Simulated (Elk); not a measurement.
Elk run on PbTe (I4mm, 2 atoms in the cell): self-consistent single point.

Method of the run: Elk with PBE, all-electron FP-LAPW, Elk's shipped species files, APW+lo basis with extra local orbitals.

```
PbTe
1.0
    0.00000     3.22031     3.22031
    3.22031     0.00000     3.22031
    3.22031     3.22031     0.00000
Te Pb
1 1
Direct
  0.50776   0.50776   0.49224
  0.00000   0.00000   0.00000
```

Reference input (self-consistent single point, DFT, PBE, all-electron FP-LAPW, Elk's shipped species files, APW+lo basis with extra local orbitals): xctype = 20; rgkmax = 8; swidth = 0.00183747 Ha; ngridk = 3 3 3; gmaxvr = 16 1/bohr; nxlo = 2; lorbcnd = true; lmaxi = 2; maxscl = 100. This run's input differs from it in these lines:

```diff
@@ -45,3 +45,3 @@
 ngridk
-  3 3 3
+  9 9 9
```

Output (repeated stretches shortened):

```
│ Self-consistent loop started │
│ Loop number : 1 │
 total energy                :     -27738.3776926
│ Loop number : 2 │
 total energy                :     -27738.3276874
RMS change in Kohn-Sham potential (target) :   0.1567214584     (  0.1000000000E-05)
Absolute change in total energy (target)   :   0.5000518665E-01 (  0.1000000000E-03)
│ Loop number : 3 │
 total energy                :     -27737.3963467
RMS change in Kohn-Sham potential (target) :   0.1442992947     (  0.1000000000E-05)
Absolute change in total energy (target)   :   0.9438420410     (  0.1000000000E-03)
│ Loop number : 4 │
   [... lines left out ...]
Absolute change in total energy (target)   :   0.4746206287E-03 (  0.1000000000E-03)
│ Loop number : 14 │
 total energy                :     -27725.8383356
RMS change in Kohn-Sham potential (target) :   0.2304569789E-06 (  0.1000000000E-05)
Absolute change in total energy (target)   :   0.1127221949E-03 (  0.1000000000E-03)
│ Loop number : 15 │
 total energy                :     -27725.8383325
RMS change in Kohn-Sham potential (target) :   0.4577696232E-07 (  0.1000000000E-05)
Absolute change in total energy (target)   :   0.3135410952E-04 (  0.1000000000E-03)
Convergence targets achieved

│ Loop number : 16 │

Energies :
 Fermi                       :     0.209922918242
 total energy                :     -27725.8383339

Density of states at Fermi energy :   0.3419466568E-02
 (states/Hartree/unit cell)

Estimated indirect band gap :   0.3288050172E-01
 from k-point      6 to k-point      6
Estimated direct band gap   :   0.3288050172E-01
 at k-point      6

Charges :
 core                        :    104.0000000
 valence                     :    30.00000000
 interstitial                :    3.797192514
 muffin-tins (core leakage)
  species :    1 (Te)
   atom    1                 :    49.97104934     (  0.4021710983E-03)
  species :    2 (Pb)
   atom    1                 :    80.23175815     (  0.1187683721E-02)
 total in muffin-tins        :    130.2028075
 total calculated charge     :    133.9959468
 total charge                :    134.0000000
 error                       :   0.4053210296E-02

│ Self-consistent loop stopped │
```

The run converged in 16 iterations. The count includes the last loop, which Elk runs after its targets are met. Against the reference run the free energy goes up by 21.8 meV/atom and the gap on the mesh goes from 1.837 to 0.895 eV.

The starting cell has typed, rounded lattice constants, without a prior relaxation at this level. Its lattice was rescaled by up to half a per cent. One atom was moved a little off its site on purpose. Spin-orbit coupling is off. Values depend on the basis (sphere radii, cutoffs, local orbitals), which need not be converged. Another mesh or the band path of this cell gives a smaller gap, so this value is not converged in the mesh.
